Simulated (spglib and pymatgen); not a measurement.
```
CELL_PARAMETERS angstrom
      5.56670     0.00000     0.00000
      0.00000     5.79495     0.00000
     -5.54250     0.00000     7.88317
ATOMIC_POSITIONS crystal
  Li 0.50000 0.00000 0.00000
  Li 0.50000 0.50000 0.50000
  La 0.73699 0.55954 0.24867
  La 0.26301 0.44046 0.75133
  La 0.26301 0.05954 0.25133
  La 0.73699 0.94046 0.74867
  Ru 0.00000 0.50000 0.00000
  Ru 0.00000 0.00000 0.50000
  O  0.15305 0.02718 0.74244
  O  0.84695 0.97282 0.25756
  O  0.84695 0.52718 0.75756
  O  0.15305 0.47282 0.24244
  O  0.76378 0.28508 0.45088
  O  0.23622 0.71492 0.54912
  O  0.23622 0.78508 0.04912
  O  0.76378 0.21492 0.95088
  O  0.66603 0.68983 0.95526
  O  0.33397 0.31017 0.04474
  O  0.33397 0.18983 0.54474
  O  0.66603 0.81017 0.45526
```

Q: Give it as an XYZ file.

A: 
```xyz
20
Lattice="5.5667 0.0000 0.0000 0.0000 5.7950 0.0000 -5.5425 0.0000 7.8832" Properties=species:S:1:pos:R:3 pbc="T T T"
Li     2.7833     0.0000     0.0000
Li     0.0121     2.8975     3.9416
La     2.7243     3.2425     1.9603
La    -2.7001     2.5524     5.9229
La     0.0711     0.3450     1.9813
La    -0.0469     5.4499     5.9019
Ru     0.0000     2.8975     0.0000
Ru    -2.7713     0.0000     3.9416
O     -3.2630     0.1575     5.8528
O      3.2872     5.6374     2.0304
O      0.5159     3.0550     5.9720
O     -0.4917     2.7400     1.9112
O      1.7527     1.6520     3.5544
O     -1.7285     4.1429     4.3288
O      1.0427     4.5495     0.3872
O     -1.0185     1.2455     7.4959
O     -1.5869     3.9975     7.5305
O      1.6111     1.7974     0.3527
O     -1.1601     1.1001     4.2943
O      1.1843     4.6949     3.5889
```

Structure: Materials Project mp-6644, relaxed with DFT. By spglib and pymatgen, symprec 0.01 Å.
